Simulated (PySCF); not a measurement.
Gas-phase reaction: 2 InCl + 3 I2 → 2 InI3 + 2 Cl

Energies from PySCF, thermal terms from the rigid-rotor harmonic-oscillator model, ideal gas at 1 bar. † marks an energy on the PBE0/def2-TZVP geometry and frequencies; other levels use their own. Open shells (unrestricted): Cl (multiplicity 2, electronic degeneracy 6); the rest are closed-shell singlets. Spin-orbit splitting is ignored; it lowers the true energy and changes the entropy of Cl. I, In: scalar-relativistic def2 core potential, no spin-orbit coupling. The harmonic model lacks anharmonicity and excited electronic states, which grow with temperature; levels with a mode under 35 cm⁻¹ are left out. Soft modes under 120 cm⁻¹ make the harmonic entropy rough for InI3.

```json
[
 {"level": "BLYP/def2-TZVP†", "ΔE electronic, kJ": "92", "ΔH°(298 K), kJ": "98", "ΔS°(298 K), J/K": "-142", "ΔG°(1200 K), kJ": "253"},
 {"level": "HF/def2-TZVP†", "ΔE electronic, kJ": "-210", "ΔH°(298 K), kJ": "-204", "ΔS°(298 K), J/K": "-142", "ΔG°(1200 K), kJ": "-50"},
 {"level": "PBE/def2-TZVP†", "ΔE electronic, kJ": "48", "ΔH°(298 K), kJ": "54", "ΔS°(298 K), J/K": "-142", "ΔG°(1200 K), kJ": "209"},
 {"level": "PBE0/def2-TZVP", "ΔE electronic, kJ": "-22", "ΔH°(298 K), kJ": "-16", "ΔS°(298 K), J/K": "-142", "ΔG°(1200 K), kJ": "139"},
 {"level": "r2SCAN/def2-TZVP†", "ΔE electronic, kJ": "-39", "ΔH°(298 K), kJ": "-33", "ΔS°(298 K), J/K": "-142", "ΔG°(1200 K), kJ": "121"},
 {"level": "ωB97X-V/def2-TZVP†", "ΔE electronic, kJ": "-49", "ΔH°(298 K), kJ": "-43", "ΔS°(298 K), J/K": "-142", "ΔG°(1200 K), kJ": "111"}
]
```
ΔH° is lowest at HF/def2-TZVP† and highest at BLYP/def2-TZVP†. No reference value is set beside these.
